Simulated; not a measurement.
**Debugging a many-body input for HfS2 (1T monolayer)**

A first try at the G0W0 gap of HfS2 (1T monolayer), what the program said, and an input that works.

Main program and level: unnamed code; G0W0 on PBE, plane waves, PAW.

### 1. Starting point

The cell holds 3 atoms: 1 Hf and 2 S. Cell: a = 3.656 Å, b = 3.656 Å, c = 29.000 Å, α = 90.0°, β = 90.0°, γ = 120.0°. Vacuum lies along c.

The structure was relaxed with PBE. The runs that relaxed it are not among those shown. Spin-orbit coupling is left out unless a step names it. The default PAW set here is soft_2. Its files were made with PBE. The Coulomb interaction is cut off across the vacuum.

### 2. First try

input.yaml reads:

```yaml
crystal:
  lattice:
    - [3.6556486985, 0.0, 0.0]
    - [-1.8278243492, 3.1658846402, 0.0]
    - [0.0, 0.0, 29.0]
  atoms:
    - { symbol: Hf, position: [0.0, 0.0, 0.5] }
    - { symbol: S, position: [0.3333333333, 0.6666666667, 0.549798938] }
    - { symbol: S, position: [0.6666666667, 0.3333333333, 0.450201062] }
  periodic: [true, true, false]
kpoints:
  mp_grid: { grid: [6, 6, 1] }
hamiltonian:
  xc: pbe
scf:
  occupations: { method: fixed }
gw:
  n_empty_bands: 4
  ecut_chi: 60
  qp_bands: [v1, c9]
  qp_kpoints: band_edges
  screening: { model: contour_deformation }
```

Run with:

```console
dft run input.yaml --threads 3 --pin off --max-ram 92160MiB --backend cuda --events-out ev --progress --plain --runs-dir out --devices 1 --max-vram 13GiB  # rebuilt from the run's record
```

Numbers of over 12 decimals in the logs are rounded to 6 here.

The log of the run:

```text
Error: invalid value for `gw.qp_bands`: [v1, c9] must end among the 23 bands that are solved (gw.n_empty_bands), of which c4 is the highest
```

Run time: 0.12 s. Hardware: 3 threads of AMD EPYC 7R13 (Zen 3), shared host; peak memory 0.11 GiB.

**Diagnosis.**

The run ended with an error.

The program's message: “Error: invalid value for `gw.qp_bands`: [v1, c9] must end among the 23 bands that are solved (gw.n_empty_bands), of which c4 is the highest”

The fault: window above the summed bands. Levels can be corrected only among the bands that are solved.

### 3. A better input

Now the one-shot GW correction: screening in the RPA, then the self-energy of the levels asked for.

input.yaml, as its differences from that of step 2:

```diff
@@ -17,5 +17,5 @@
 gw:
-  n_empty_bands: 4
-  ecut_chi: 60
-  qp_bands: [v1, c9]
+  n_empty_bands: 144
+  ecut_chi: 33.0
+  qp_bands: [v2, c2]
   qp_kpoints: band_edges
```

The log of the run:

```text
GPUs: using 1 of 1 available (devices: 1).
[...]
device memory: the entry about to start is reckoned to put 2.5 GiB on a device that reports 30.3 GiB free (of which the cap on the GPU budget leaves the run 13.0 GiB)
GPU FFT provider: cuFFT
GPU libraries: cuBLAS 13.8.2, cuFFT 12.4.0, cuSOLVER 12.3.4
Crystal: 3 atoms, lattice volume = 335.627 Å³
Basis set: ecut = 420 eV, 6433 PW (Γ)
Bands: 23, of which v1, the nominal top of the filled ones, is band 19 counted from 1 (18 counted from 0)
Symmetry: 12 space group operations
[...]
k-points: 7 of 36
[...]
GPU buffer pool allocated for 125000 grid points (all kernels)
GPU transforms: local potential and band sums: pruned to the plane-wave sphere, on 25×25×200
[...]
SCF iter   1: F=—  HF=-17530.193916 eV  |F-HF|=—  |Δ(HF+E_count)|=         —  Δρ=6.61e-4  dr2=1.94e-3  ethr=1.77e-3  ⟨swp⟩=7.3  Hψ=883  notcnv=0  defer=13
[...]
0    18     -6.4094   -18.5829     2.1509   -16.2665  0.7408    -6.5757    -6.5749  root
     0    19     -6.4094   -18.5829     2.1509   -16.2665  0.7408    -6.5757    -6.5749  root
     0    20     -4.3417   -10.7056    -4.0644   -15.8582  0.7424    -3.2032    -3.2535  root
     0    21     -4.3417   -10.7056    -4.0644   -15.8582  0.7424    -3.2032    -3.2535  root
     1    18     -6.9791   -18.0941     2.0956   -15.7912  0.7352    -7.1877    -7.1864  root
     1    19     -6.8446   -17.8521     2.4330   -15.1237  0.7292    -7.1430    -7.1401  root
     1    20     -4.4567   -10.3685    -3.8560   -15.2541  0.7439    -3.3836    -3.4271  root
     1    21     -3.5875   -11.1632    -4.2045   -16.4701  0.7275    -2.4296    -2.4852  root
[...]
6    18     -8.2088   -18.3240     2.9053   -15.1210  0.6902    -8.5106    -8.5064  root
     6    19     -8.1409   -18.0895     2.9906   -14.6820  0.7099    -8.5657    -8.5577  root
     6    20     -3.6396   -10.2412    -4.4547   -15.7625  0.7341    -2.5206    -2.5730  root
     6    21     -2.7853   -10.9791    -4.5238   -16.6104  0.7109    -1.6233    -1.6778  root
[key lines of the parts left out:]
SCF converged after 6 iterations
Free energy (F): -17530.195467 eV
Fermi energy:    -6.409423 eV
```

The job ended after 16 s (1 × NVIDIA H100 80GB HBM3 (shared by 6 runs) with 3 threads; peak memory 1.3 GiB; 27 s of CPU time).

Reading the cycles: dr2 is the Hartree energy of the density residual (eV), the measure of convergence; HF is the Harris–Foulkes estimate of the energy, which meets the free energy F at convergence.

Numbers from this step:

* bands summed: 163
* plane waves in the screening matrix: 153
* q-points in the mesh: 36
* G0W0 gap on the mesh: 2.431 eV
* k of the valence top: 0, 0, 0
* k of the conduction bottom: 0, -0.5, 0
* starting gap on the mesh: 1.315 eV
* Z at the valence top: 0.7408
* Z at the conduction bottom: 0.7474
* least direct G0W0 gap on the computed points: 3.321 eV

The gap on the mesh goes from 1.32 eV to 2.43 eV, a correction of +1.12 eV. Between the two edge states, bare exchange in place of the xc potential would open the gap by 6.66 eV, and correlation takes back 5.54 eV.

### 4. Outcome

| Property | Result |
| --- | --- |
| first try | refused after 0.12 s |
| better run | G0W0 gap on the mesh 2.43 eV (6×6×1 mesh, 144 empty bands, screening to 33 eV) |

**Reading.** The second run differs in: empty bands, screening cutoff (eV) and levels asked. Bands and cutoff are finite, so the gap is not at the basis limit. The miss can reach some tenths of an eV and take either sign; the mesh is an error of its own. Mesh or cutoff lie under what a gap needs, so these runs test behaviour and cost; their gaps are not to be quoted. The mesh in the plane is coarse for a sheet; gap and any exciton binding can still move on denser ones. The many-body steps are scalar-relativistic: spin-orbit coupling is not in them.

[Paths, hosts, dates, memory and timing lines, banners, echoed tables and standing remarks are left out of the program output.]

[Logs are printed without paths, hosts, clocks, repeated set-up lines and the standing remarks that a program may print on its own settings, such as how far it seeks lower states.]

[Runs of the session that timed out or met a known fault of the program may be left out.]

[Cells called generated may have been cut or substituted from an entry of the Crystallography Open Database or the Materials Project.]

[Hosts, paths, dates, database ids (printed as entryN), source tags and the programs' standing remarks are cut or masked in the printed files.]
